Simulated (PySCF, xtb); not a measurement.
Al(H)2(iPr) (C3H9Al), SMILES C[CH](C)[AlH2].

xtb with GFN2-xTB at its own geometry gives an orbital gap of 4.23 eV and a dipole moment of 1.35 D.

The structure is a stationary point at PBE0-D3(BJ)/def2-SVP.

Question: What does CAM-B3LYP/def2-TZVP (PySCF) give? (Estimate from the structure and the level; the computed values follow.)

Answer: gap 8.04 eV (levels -8.52 and -0.48 eV), dipole 0.65 D.
